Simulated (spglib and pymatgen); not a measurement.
Simulated powder pattern, Fe Kα, λ = 1.93735 Å (kinematic, ideal powder, no thermal factors, no anomalous dispersion; the 14 strongest lines at most, above 1 %, up to 2θ = 90°):

```
2θ (°)  I/Imax (%)
------  ----------
24.36           13
36.49          100
38.32           87
41.83           23
43.57           21
44.97           17
61.92           15
61.99           27
63.09           27
66.84           12
72.89           13
74.05           12
74.20           15
76.22           13
```

Q: Pick the candidate that matches the pattern.
A. TmOF, P2₁/c (No. 14), a = 5.4701 Å, b = 5.3969 Å, c = 5.4806 Å, α = γ = 90.00°, β = 99.79°
B. TmNbO4, C2/c (No. 15), a = 7.0378 Å, b = 10.8540 Å, c = 5.0775 Å, α = γ = 90.00°, β = 132.13°
C. Tm2TeO2, P6₃/mmc (No. 194), a = b = 3.8327 Å, c = 14.1481 Å, α = β = 90.00°, γ = 120.00°
D. TmClO, R-3m, hexagonal axes (No. 166), a = b = 3.7145 Å, c = 28.1339 Å, α = β = 90.00°, γ = 120.00°

A: B, TmNbO4, C2/c (No. 15), a = 7.0378 Å, b = 10.8540 Å, c = 5.0775 Å, α = γ = 90.00°, β = 132.13°

Other candidates: TmClO, DFT-relaxed, Materials Project mp-772295; TmOF, DFT-relaxed, Materials Project mp-1207669; Tm2TeO2, DFT-relaxed, Materials Project mp-1101266.

The structure is the DFT-relaxed one (GGA, GGA+U or r2SCAN) of Materials Project entry mp-555109. By spglib and pymatgen, symprec 0.01 Å.
